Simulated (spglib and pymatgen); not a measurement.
Simulated powder pattern, Fe Kα, λ = 1.93735 Å (kinematic, ideal powder, no thermal factors, no anomalous dispersion; the 14 strongest lines at most, above 1 %, up to 2θ = 90°):

```csv
2θ (°),I/Imax (%)
19.69,10
22.77,9.8
32.42,100
38.21,3.4
46.51,37
52.38,3.9
57.83,40
61.71,2.5
67.88,23
71.45,2.1
72.62,1.8
77.25,20
86.28,8.2
89.63,1.4
```

Which structure gives this pattern?
A. Rb3EuF6, Fm-3m (No. 225), a = b = c = 9.8147 Å, α = β = γ = 90.00°
B. Rb2EuCl5, Pnma (No. 62), a = 13.1550 Å, b = 8.9682 Å, c = 8.1394 Å, α = β = γ = 90.00°
C. RbEu2I5, P2₁/c (No. 14), a = 10.0958 Å, b = 9.0397 Å, c = 14.3320 Å, α = γ = 90.00°, β = 90.26°
D. K2EuF5, Pnma (No. 62), a = 10.7512 Å, b = 7.4312 Å, c = 6.5417 Å, α = β = γ = 90.00°

A, Rb3EuF6, Fm-3m (No. 225), a = b = c = 9.8147 Å, α = β = γ = 90.00°

Other candidates: RbEu2I5, DFT-relaxed, Materials Project mp-29612; Rb2EuCl5, DFT-relaxed, Materials Project mp-1209650; K2EuF5, DFT-relaxed, Materials Project mp-1212263.

Structure: Materials Project mp-1205796, relaxed with DFT. (spglib and pymatgen; tolerance 0.01 Å.)
